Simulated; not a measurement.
# What AlSiPb (built on the sites of a database entry of SrAlSi) distorts into

Aim: this structure of AlSiPb (built on the sites of a database entry of SrAlSi) is to be tested for unstable modes, and one is followed downhill.

Calculated with an electronic-structure code; DFT PBEsol, scalar-relativistic, plane waves, PAW.

The structure was built from a prototype and need not be the compound's stable phase.

### Step 1. Set-up

The structure is hexagonal, space group P-6m2 (No. 187). Conventional cell: a = 4.250 Å, b = 4.250 Å, c = 4.337 Å, α = 90.00°, β = 90.00°, γ = 120.00°. Nearest to Pb lie 6 Al at 3.27 Å and 6 Si at 3.27 Å. Al has 3 Si at 2.45 Å and 6 Pb at 3.27 Å nearest. Si has 3 Al at 2.45 Å and 6 Pb at 3.27 Å nearest. Farther neighbours are not listed.

### Step 2. Phonons on a q mesh

The cell comes from relaxations at this level that are not shown. Stability and thermal properties need the whole zone. Linear response on a 2×2×2 q mesh gives force constants as far as a supercell of that size would.

The input, input.yaml:

```yaml
crystal:
  lattice:
    - [4.2500517568, -3.3196e-06, 0.0]
    - [-2.1250230036, 3.6806544486, 0.0]
    - [0.0, 0.0, 4.3372265115]
  atoms:
    - { symbol: Pb, position: [0.0, 0.0, 0.0] }
    - { symbol: Al, position: [0.6666666667, 0.3333333333, 0.5] }
    - { symbol: Si, position: [0.3333333333, 0.6666666667, 0.5] }
kpoints:
  mp_grid: { grid: [10, 10, 8] }
hamiltonian:
  xc: pbesol
scf:
  occupations: { method: methfessel_paxton, width: 0.15 }
output:
  eigenvalues: true
phonons:
  method: dfpt
  qmesh: [2, 2, 2]
  temperatures: { t_max: 1000, t_step: 50 }
  qpath:
    path:
      - [[0.0, 0.0, 0.0], [0.5, 0.0, 0.0], [0.33333333, 0.33333333, 0.0], [0.0, 0.0, 0.0], [0.0, 0.0, 0.5], [0.5, 0.0, 0.5], [0.33333333, 0.33333333, 0.5], [0.0, 0.0, 0.5]]
      - [[0.5, 0.0, 0.5], [0.5, 0.0, 0.0]]
      - [[0.33333333, 0.33333333, 0.5], [0.33333333, 0.33333333, 0.0]]
    npoints: 10
```

The run is started by

```bash
> dft run input.yaml --threads 8 --pin off --max-ram 14336MiB --backend cpu --events-out ev --progress --plain --runs-dir out
```

Numbers of over 12 decimals in the logs are rounded to 6 here.

Log:

```text
Engine: dft, aarch64-unknown-linux-gnu
Pseudopotentials: kind: paw
Pseudopotential: Pb, paw, valence charge 14, recommended cutoff 420 eV (normal), Pb.paw
Pseudopotential: Al, paw, valence charge 3, recommended cutoff 420 eV (normal), Al.paw
Pseudopotential: Si, paw, valence charge 4, recommended cutoff 420 eV (normal), Si.paw
Functional definition: PBEsol
  exchange = pbesol_x
  correlation = pbesol_c
Crystal: 3 atoms, lattice volume = 67.847 Å³
Basis set: ecut = 420 eV, 1317 PW (Γ), exchange–correlation on 60×60×60 points (8 copies of the dense FFT grid, shifted against one another)
Bands: 15, of which v1, the nominal top of the filled ones, is band 11 counted from 1 (10 counted from 0)
Symmetry: 12 space group operations
k-points: 70 of 800 (time reversal used)
Non-local potential: Pb, projectors of the file, l = 0: 2, l = 1: 2, l = 2: 2, l = 3: 2
Non-local potential: Al, projectors of the file, l = 0: 2, l = 1: 2, l = 2: 1
Non-local potential: Si, projectors of the file, l = 0: 2, l = 1: 2, l = 2: 2
PAW form: soft (Blöchl's): semilocal exchange-correlation on the pseudo side does not see the compensation charge
PAW frozen core: Pb, regenerated for the run's functional, and the local potential with it (the file was generated under x = pbe(κ = 0.804, μ = 0.219515), c = pbe(β = 0.066725))
PAW frozen core: Al, regenerated for the run's functional, and the local potential with it (the file was generated under x = pbe(κ = 0.804, μ = 0.219515), c = pbe(β = 0.066725))
PAW frozen core: Si, regenerated for the run's functional, and the local potential with it (the file was generated under x = pbe(κ = 0.804, μ = 0.219515), c = pbe(β = 0.066725))
PAW one-centre angular grid: Pb, 590 points (default); XC on 64 Gauss nodes
PAW one-centre angular grid: Al, 110 points (default); XC on 64 Gauss nodes
PAW one-centre angular grid: Si, 110 points (default); XC on 64 Gauss nodes
Initial density: superposition of atomic densities (neutral atoms: chi_scale 0, normalization atom), corrected by the library's trained network
Initial wavefunctions: pseudopotential atomic-orbital guess
Functional: x = pbesol(κ = 0.804, μ = 0.123457), c = pbesol(β = 0.046)
SCF iter   1: F=—  HF=-12900.213761 eV  |F-HF|=—  |Δ(HF+E_count)|=         —  Δρ=2.81e-3  dr2=1.52e-2  ethr=1.77e-3  ⟨swp⟩=6.3  Hψ=6335  notcnv=0
preconditioner: auto → Kerker (q_TF=auto, 2.244 Å⁻¹)  [metal: Δε(μ)=0.009 eV  Ē_g=13.520 eV  σ=0.150 eV  W_gap=0.05  n_scr=20 (ndim 8)  ℏωp=20.7 eV  f_vac=0.000  D(μ)=1.27/eV (n_scr^D=8)]
SCF iter   2: F=—  HF=-12900.209913 eV  |F-HF|=—  |Δ(HF+E_count)|=   3.85e-3  S|Δr|=    0.00e0  Δρ=1.72e-3  dr2=5.22e-3  ethr=7.23e-5  ⟨swp⟩=1.0  Hψ=1610  notcnv=0
SCF iter   3: F=—  HF=-12900.208473 eV  |F-HF|=—  |Δ(HF+E_count)|=   1.44e-3  S|Δr|=    0.00e0  Δρ=3.71e-4  dr2=1.28e-4  ethr=2.48e-5  ⟨swp⟩=2.0  Hψ=1295  notcnv=0
SCF iter   4: F=—  HF=-12900.208445 eV  |F-HF|=—  |Δ(HF+E_count)|=   2.79e-5  S|Δr|=    0.00e0  Δρ=1.61e-4  dr2=3.05e-5  ethr=6.10e-7  ⟨swp⟩=2.8  Hψ=1861  notcnv=0
SCF iter   5: F=—  HF=-12900.208439 eV  |F-HF|=—  |Δ(HF+E_count)|=   6.39e-6  S|Δr|=    0.00e0  Δρ=4.21e-5  dr2=1.39e-6  ethr=1.45e-7  ⟨swp⟩=2.9  Hψ=1802  notcnv=0
SCF iter   6: F=—  HF=-12900.208437 eV  |F-HF|=—  |Δ(HF+E_count)|=   1.18e-6  S|Δr|=    0.00e0  Δρ=7.68e-6  dr2=5.47e-8  ethr=6.64e-9  ⟨swp⟩=2.0  Hψ=1575  notcnv=0
SCF iter   7: F=—  HF=-12900.208437 eV  |F-HF|=—  |Δ(HF+E_count)|=   5.58e-9  S|Δr|=    0.00e0  Δρ=3.26e-6  dr2=5.17e-9  ethr=2.61e-10  ⟨swp⟩=2.8  Hψ=1794  notcnv=0
SCF iter   8: F=—  HF=-12900.208437 eV  |F-HF|=—  |Δ(HF+E_count)|=   2.08e-9  S|Δr|=    0.00e0  Δρ=2.99e-7  dr2=1.00e-10  ethr=2.46e-11  ⟨swp⟩=2.2  Hψ=1552  notcnv=0
SCF iter   9: F=-12900.208437 eV  HF=-12900.208437 eV  |F-HF|=0.00e0  |Δ(HF+E_count)|=  1.82e-12  S|Δr|=    0.00e0  Δρ=7.91e-8  dr2=4.62e-12  ethr=1.00e-12  ⟨swp⟩=6.7  Hψ=4936  notcnv=0
SCF 1 converged in 9 iterations: F = -12900.208437 eV  dr2 = 4.62e-12
  greatest PAW one-centre occupation: 0.979 electrons in one spin orbital (limit 2), on the Pb atom at site 0 (counted from 0), in its partial waves of l = 2
phonons: the bands overlap, so this run is a metal and interpolates without the dipole-dipole term. If the crystal is really an insulator or semiconductor, its LO-TO splitting is missing
NSCF: frozen V_eff on 70 k-points
WARN: eigensolver did not converge in 9 slots of this pass, the one above among them; of largest residual over every band (k=49): 1 band(s) unlocked (lowest unlocked band 14, counted from 0; max residual 1.93e-3 eV among the unlocked bands, 1.93e-3 eV over every band); of lowest unlocked band (k=2): band 14
NSCF: frozen V_eff on 260 k-points
DFPT response loops at q = (0, 0, 0) (fractional): preconditioner auto → Kerker (q_TF=auto, 2.244 Å⁻¹) (partly filled bands, converged f_vac=0.000); β = 1.00, the filter's whole step (`scf.mixing.beta` (0.50) is not read by the response loops under this deck's `scf.mixing.preconditioner`; to damp them name `kerker` or `kerker_dos`, under which they read `scf.mixing.beta`, and type it under 1.00, their step now; both keys bind the ground state too); Broyden in place of MSR1
NSCF: frozen V_eff on 520 k-points
DFPT response loops at q = (0, 0, -0.5) (fractional): mixed as the last ones told, above
NSCF: frozen V_eff on 520 k-points
DFPT response loops at q = (0, -0.5, 0) (fractional): mixed as the last ones told, above
NSCF: frozen V_eff on 520 k-points
DFPT response loops at q = (0, -0.5, -0.5) (fractional): mixed as the last ones told, above
SCF converged after 9 iterations
Stability not checked: this state was not tested for a lower state beside it, because cold or Methfessel-Paxton smearing, or corrected tetrahedra, fill the levels in a way that the test cannot read (fill_not_monotonic; see scf.lower_state_search)
Free energy (F): -12900.208437 eV
Harris-Foulkes:  -12900.208437 eV  (|F-HF|=0.00e0)
Internal energy: -12900.207707 eV  (E = F + TS)
E sigma→0 (E₀):  -12900.208255 eV
Entropy (-TS):   -0.000731 eV (-0.244 meV/atom)
Fermi energy:    8.761376 eV
--- Per-component energies (eV) ---
  E_band       = -42.076044
  E_kinetic    = 350.254925
  E_local      = -1250.759109  (includes V_loc(G=0)·N_el)
  E_nonlocal   = 388.684327
  E_hartree    = 509.190885
  E_xc         = -312.559010
  E_vxc        = -207.961605  (∫ρ·V_xc dr)
  E_paw        = -11208.799622  (= ΣΔE_a)
  E_vpaw       = -340.676430  (= ΣTr[D̂ρ^β])
  E_aug_tail   = 0.000050  (compensation charges beyond the density's cutoff)
  E_ewald      = -1376.332969
  E_core_change = 0.112816  (= ΣΔE_core)
  E_smearing   = -0.000731  (= −TS)
  E_closure    = -0.000000  (closes the sum)
  Σ components = -12900.208437   (vs F -12900.208437, Δ=0.00e0)
--- Band table (eV; the first three rows and the last of 70) ---
  k-point 0: bands = [... 7 lower, 5.6773, 7.3657, 7.3657, 8.8368, 8.8368, 9.5025, 11.9353, 14.3305]
  k-point 1: bands = [... 7 lower, 6.4387, 7.4019, 7.4019, 8.9714, 8.9714, 9.6234, 12.2219, 13.8530]
  k-point 2: bands = [... 7 lower, 7.4886, 7.4886, 7.6441, 9.3796, 9.3796, 9.9270, 12.7409, 13.2881]
  k-point 69: bands = [... 7 lower, 3.1137, 3.8847, 5.0631, 5.8986, 11.4349, 13.1012, 14.0912, 14.6310]
--- Phonons (Γ-DFPT): 6 representative perturbations + reference (Σ response iterations 19) ---
  ASR residual: 4.012e-5 → 0.000e0 eV/Å²; symmetrization residual: 9.556e-6 eV/Å²
  ASR residual per site (eV/Å²): 4.01e-5 2.78e-5 3.50e-5
  Γ frequencies (cm⁻¹): -27.58 -9.52 -9.52 0.00 0.00 0.00 144.79 409.94 409.94
--- Phonons (arbitrary-q DFPT): 4 irreducible q on the 2×2×2 mesh ---
  q = [0.0000, 0.0000, 0.0000] (star 1, of the zone-centre solve; hermiticity 2.13e-6, symmetrization 3.59e-7): -27.58 -9.52 -9.52 -0.00 -0.00 0.00 144.79 409.94 409.94
  q = [0.0000, 0.0000, -0.5000] (star 1, 6 solved perturbations in 990 linear systems a pass and spin channel, the states on 260 of 800 k-point pairs; hermiticity 5.63e-7, symmetrization 2.95e-7): -87.45 31.18 31.18 68.70 95.90 95.90 147.66 409.51 409.51
  q = [0.0000, -0.5000, 0.0000] (star 3, 9 solved perturbations in 2025 linear systems a pass and spin channel, the states on 260 of 800 k-point pairs; hermiticity 2.06e-6, symmetrization 3.50e-7): 28.85 40.98 51.62 93.35 95.20 115.68 263.28 356.35 403.34
  q = [0.0000, -0.5000, -0.5000] (star 3, 9 solved perturbations in 2025 linear systems a pass and spin channel, the states on 260 of 800 k-point pairs; hermiticity 2.28e-6, symmetrization 2.43e-7): -33.05 20.35 60.23 63.20 84.56 115.59 260.73 338.82 411.70
  sum rule: each row above includes the acoustic sum rule's correction from the zone centre's row sums; it moved no ω² by more than (0.58 cm⁻¹)²
  mesh force constants: q→R imaginary residual 1.80e-17; ASR residual 4.012e-5 → 0.000e0 eV/Å²; symmetrization residual 1.066e-14 eV/Å²
  interpolated dispersion: 93 rows × 9 modes
  density of states and harmonic sums: on the 18×18×14 q-mesh, interpolated from the force constants of a 2×2×2 supercell (no non-analytic term)
  largest difference from the sums on the solved wave vectors: F 1.99e-1 eV, S 2.58e-4 and C_V 5.96e-5 eV/K
  zero-point energy: 0.083948 eV/cell   skipped modes (ω ≤ 0): 185, of them read as no rigid motion or as one in doubt: 182 (5.593e-1 modes/cell left out, lowest -87.45 cm⁻¹)   left out of the sums: 6.22e-2 of the cell's modes: C_V's classical limit lies that fraction below 3 k_B per atom; for a crystal, a wire or a layer, F and S can be off by more, and a phonons.interpolated_qmesh denser along its periods is the remedy for the sampling
```

Elapsed: 64 s, on 8 threads of Arm Neoverse V2, shared host; peak memory 0.98 GiB.

Numbers from this step:

* volume per atom: 22.62 Å³
* gap on the k-mesh: 0 eV
* sum-rule residual before enforcement: 4.01e-5 eV/Å²
* lowest frequency on the path: -87.45 cm⁻¹
* point group: -6m2
* highest frequency on the path or at a solved wavevector: 415 cm⁻¹
* highest optical mode at the zone centre (no LO-TO term): 409.9 cm⁻¹
* lowest optical zone-centre mode: -27.58 cm⁻¹
* lowest mode on the q mesh (acoustic modes at Γ apart): -87.45 cm⁻¹

Frequencies (cm⁻¹) solved at each irreducible wavevector; negative means imaginary. Frequencies by wavevector, by row:

| q in reciprocal lattice units | star | mode 1 | mode 2 | mode 3 | mode 4 | mode 5 | mode 6 | mode 7 | mode 8 | mode 9 |
| --- | --- | --- | --- | --- | --- | --- | --- | --- | --- | --- |
| 0 0 0 | 1 | -27.6 | -9.5 | -9.5 | 0 | 0 | 0 | 144.8 | 409.9 | 409.9 |
| 0 0 -0.5 | 1 | -87.5 | 31.2 | 31.2 | 68.7 | 95.9 | 95.9 | 147.7 | 409.5 | 409.5 |
| 0 -0.5 0 | 3 | 28.9 | 41 | 51.6 | 93.3 | 95.2 | 115.7 | 263.3 | 356.4 | 403.3 |
| 0 -0.5 -0.5 | 3 | -33 | 20.4 | 60.2 | 63.2 | 84.6 | 115.6 | 260.7 | 338.8 | 411.7 |

Interpolated from a 2×2×2 q mesh, rough between the solved points. The phonon branches at the labelled points (cm⁻¹):

| point | branch 1 | branch 2 | branch 3 | branch 4 | branch 5 | branch 6 | branch 7 | branch 8 | branch 9 |
| --- | --- | --- | --- | --- | --- | --- | --- | --- | --- |
| Γ | -28 | -10 | -10 | 0 | 0 | 0 | 145 | 410 | 410 |
| halfway | 12 | 27 | 36 | 54 | 68 | 136 | 174 | 390 | 407 |
| M | 29 | 41 | 52 | 93 | 95 | 116 | 263 | 356 | 403 |
| halfway | 37 | 50 | 52 | 95 | 105 | 112 | 274 | 339 | 410 |
| K | 45 | 48 | 62 | 98 | 106 | 115 | 304 | 306 | 415 |
| halfway | 27 | 36 | 36 | 60 | 79 | 133 | 194 | 381 | 408 |
| Γ | -28 | -10 | -10 | 0 | 0 | 0 | 145 | 410 | 410 |
| halfway | -63 | 22 | 22 | 50 | 68 | 68 | 145 | 410 | 410 |
| A | -88 | 31 | 31 | 69 | 96 | 96 | 148 | 410 | 410 |
| halfway | -58 | 26 | 29 | 64 | 90 | 135 | 175 | 387 | 411 |
| L | -33 | 20 | 60 | 63 | 85 | 116 | 261 | 339 | 412 |
| halfway | -36 | 4 | 52 | 72 | 103 | 113 | 270 | 330 | 411 |
| H | -39 | -14 | 48 | 82 | 108 | 115 | 297 | 303 | 410 |
| halfway | -50 | 21 | 36 | 60 | 96 | 132 | 190 | 379 | 410 |
| A | -88 | 31 | 31 | 69 | 96 | 96 | 148 | 410 | 410 |
| jump to L | -33 | 20 | 60 | 63 | 85 | 116 | 261 | 339 | 412 |
| halfway | 25 | 27 | 47 | 87 | 89 | 113 | 262 | 348 | 408 |
| M | 29 | 41 | 52 | 93 | 95 | 116 | 263 | 356 | 403 |
| jump to H | -39 | -14 | 48 | 82 | 108 | 115 | 297 | 303 | 410 |
| halfway | 24 | 29 | 56 | 93 | 104 | 115 | 301 | 304 | 413 |
| K | 45 | 48 | 62 | 98 | 106 | 115 | 304 | 306 | 415 |

The phonon branches as a text plot (rows in cm⁻¹):

```
    405 |********************************************************
    384 |   **          *            **          *
    363 |     ***     **               *        *        **
    342 |        **  *                  ***   **     ****
    321 |          **                      * *
    300 |          *                        *              ******
    279 |        ** **                     * *
    258 |      **     *                 ***   *      ******
    237 |     *                        *       *
    216 |              *                        *
    195 |    *                        *          *
    174 |   *                        *
    153 |**             * ***********              **
    132 |  ****        ***          ***         ***
    111 |      ********            *   *********   **************
     90 |     **********  *     *********** *   *****************
     70 | * **     **  **      ************* *** ******        **
     49 |  *****************  **       *  *******    ************
     28 |*********    **** * *************       **********  **
      7 |** *            *****            *    **      *    **
    -14 |***              **               ****            *
    -35 |*                  **         **********    **    **
    -56 |                     *      **          *
    -77 |                      ******             ***
         Γ     M    K       Γ     A      L   H      A|L   M|H   K
```

Symmetry leaves 4 wavevectors to solve. The lowest mode among them, the acoustic zeros apart, lies at q = (0, 0, -0.5) and is imaginary, 87.5i cm⁻¹, so the energy falls along it.

### Step 3. The mode frozen in, largest atomic shift 0 Å

The mode followed lies at q = (0, -0.5, -0.5) with frequency 33.1i cm⁻¹, one of the unstable modes though not the softest. At small amplitude the distorted cell has space group no. 44 by a symmetry search on the positions. The undistorted cell that holds it gives the zero of energy on the same k mesh.

System of this step: AlSiPb (built on the sites of a database entry of SrAlSi). The structure is hexagonal, space group P-6m2 (No. 187). Conventional cell: a = 4.250 Å, b = 4.250 Å, c = 4.337 Å, α = 90.00°, β = 90.00°, γ = 120.00°. Nearest to Pb lie 6 Si at 3.27 Å and 6 Al at 3.27 Å. Nearest to Al lie 3 Si at 2.45 Å and 6 Pb at 3.27 Å. Nearest to Si lie 3 Al at 2.45 Å and 6 Pb at 3.27 Å. Farther neighbours are not listed.

The input, input.yaml:

```yaml
crystal:
  lattice:
    - [-4.2500517568, 3.3196e-06, 0.0]
    - [-2.1250287532, -3.680651129, -4.3372265115]
    - [-2.1250287532, -3.680651129, 4.3372265115]
  atoms:
    - { symbol: Pb, position: [0.0, 0.5, 0.5] }
    - { symbol: Pb, position: [0.0, 1.0, 1.0] }
    - { symbol: Al, position: [0.6666666667, 0.0833333333, 0.5833333333] }
    - { symbol: Al, position: [0.6666666667, 0.5833333333, 0.0833333333] }
    - { symbol: Si, position: [0.3333333333, 0.9166666667, 0.4166666667] }
    - { symbol: Si, position: [0.3333333333, 0.4166666667, 0.9166666667] }
kpoints:
  mp_grid: { grid: [8, 8, 8] }
hamiltonian:
  xc: pbesol
scf:
  occupations: { method: methfessel_paxton, width: 0.15 }
output:
  forces: true
  stress: true
  eigenvalues: true
```

Log:

```text
[...]
Crystal: 6 atoms, lattice volume = 135.694 Å³
Basis set: ecut = 420 eV, 2649 PW (Γ), exchange–correlation on 60×90×90 points (8 copies of the dense FFT grid, shifted against one another)
Bands: 27, of which v1, the nominal top of the filled ones, is band 21 counted from 1 (20 counted from 0)
Symmetry: 8 space group operations
[...]
k-points: 95 of 512 (time reversal used)
[...]
k-point 0: bands = [... 17 lower, 6.5506, 7.3697, 7.3698, 7.9378, 8.8368, 8.8385, 9.0531, 9.5050, ... 2 higher]
  k-point 1: bands = [... 17 lower, 6.5079, 7.0087, 7.1886, 7.9389, 8.8121, 9.1224, 9.2206, 9.7946, ... 2 higher]
  k-point 2: bands = [... 17 lower, 6.4273, 6.7990, 6.8690, 8.0164, 8.9131, 9.6594, 9.7260, 10.2048, ... 2 higher]
  k-point 94: bands = [... 17 lower, 5.8646, 5.9217, 5.9217, 7.6172, 7.6172, 10.5415, 10.5415, 10.8721, ... 2 higher]
[key lines of the parts left out:]
SCF converged after 7 iterations
Free energy (F): -25800.422211 eV
Fermi energy:    8.754793 eV
P = ⅓ Tr σ = -0.0118 GPa (-0.118 kbar)
```

Run time: 4 s. Hardware: 8 threads; peak memory 0.63 GiB; 30 s of CPU time.

Numbers from this step:

```
pressure                         : -0.01181 GPa
energy from the undistorted cell : 0 meV/atom
```

The run ends at a pressure of -0.01 GPa, with forces up to 0.012 eV/Å.

### Step 4. The mode frozen in, largest atomic shift 0.6 Å

The atoms are moved along the unstable eigenvector, the largest shift by 0.6 Å, with the cell fixed.

input.yaml, the sections that differ from step 3:

```yaml
crystal:
  lattice:
    - [-4.2500517568, 3.3196e-06, 0.0]
    - [-2.1250287532, -3.680651129, -4.3372265115]
    - [-2.1250287532, -3.680651129, 4.3372265115]
  atoms:
    - { symbol: Pb, position: [0.0502545652, 0.4497454348, 0.4497454348] }
    - { symbol: Pb, position: [-0.0502545652, 1.0502545652, 1.0502545652] }
    - { symbol: Al, position: [0.6666666667, 0.014164707, 0.6525019597] }
    - { symbol: Al, position: [0.6666666667, 0.6525019597, 0.014164707] }
    - { symbol: Si, position: [0.3333333333, 0.9016826689, 0.4316506645] }
    - { symbol: Si, position: [0.3333333333, 0.4316506645, 0.9016826689] }
# kpoints, hamiltonian, scf, output: as in step 3
```

Log:

```text
[...]
Crystal: 6 atoms, lattice volume = 135.694 Å³
Basis set: ecut = 420 eV, 2649 PW (Γ), exchange–correlation on 60×90×90 points (8 copies of the dense FFT grid, shifted against one another)
Bands: 27, of which v1, the nominal top of the filled ones, is band 21 counted from 1 (20 counted from 0)
Symmetry: 4 space group operations
[...]
k-points: 95 of 512 (time reversal used)
[...]
k-point 0: bands = [... 17 lower, 6.9025, 7.5312, 7.6726, 8.2286, 8.2612, 8.3171, 9.2979, 9.4988, ... 2 higher]
  k-point 1: bands = [... 17 lower, 6.8212, 7.2071, 7.3566, 8.1051, 8.5657, 8.5668, 9.4160, 9.7333, ... 2 higher]
  k-point 2: bands = [... 17 lower, 6.6727, 7.0274, 7.0672, 8.0997, 8.7532, 9.0897, 9.8665, 10.2905, ... 2 higher]
  k-point 94: bands = [... 17 lower, 5.7397, 6.0862, 6.4443, 7.4410, 7.8297, 10.2970, 10.4459, 10.5751, ... 2 higher]
[key lines of the parts left out:]
SCF converged after 7 iterations
Free energy (F): -25800.516162 eV
Fermi energy:    8.577201 eV
P = ⅓ Tr σ = -1.3730 GPa (-13.730 kbar)
```

Elapsed: 4.2 s, on 8 threads; peak memory 0.63 GiB.

Numbers from this step:

```
pressure                         : -1.373 GPa
energy from the undistorted cell : -15.54 meV/atom
```

The energy, extrapolated to zero smearing, is -15.54 meV/atom against the undistorted cell.

The run ends at a pressure of -1.37 GPa, with forces up to 0.28 eV/Å.

### Step 5. Energy along the mode, all amplitudes (two of the runs are shown above)

An imaginary frequency means negative curvature, so the energy should fall and then rise again as anharmonic terms take over.

This step gave:

```yaml
depth_at_the_lowest_point_sampled: 15.54 meV/atom
largest_atomic_shift_at_that_point: 0.6 Å
```

The energy from the parent by largest atomic shift:

```csv
largest atomic shift (Å),energy from the parent (meV/atom)
0.000,0
0.040,-0.101
0.080,-0.4
0.140,-1.20
0.220,-2.82
0.320,-5.62
0.450,-10.5
0.600,-15.5
```

Displacement at unit largest shift by atom:

```
atom  x (Å)  y (Å)  z (Å)  size
 Pb1   0.00   0.62   0.00  0.62
 Pb2   0.00  -0.62   0.00  0.62
 Al3   0.00   0.00   1.00  1.00
 Al4   0.00   0.00  -1.00  1.00
 Si5   0.00   0.00   0.22  0.22
 Si6   0.00   0.00  -0.22  0.22
```

The lowest of the steps tried is the last one, at 0.6 Å, 15.5 meV/atom below the parent; the bottom of the well need not coincide with a step.

(Part 1 of 2 ends here.)

[Logs are printed without paths, hosts, clocks, repeated set-up lines and the standing remarks that a program may print on its own settings, such as how far it seeks lower states.]

[Hosts, paths, dates, database ids (printed as entryN), source tags and the programs' standing remarks are cut or masked in the printed files.]
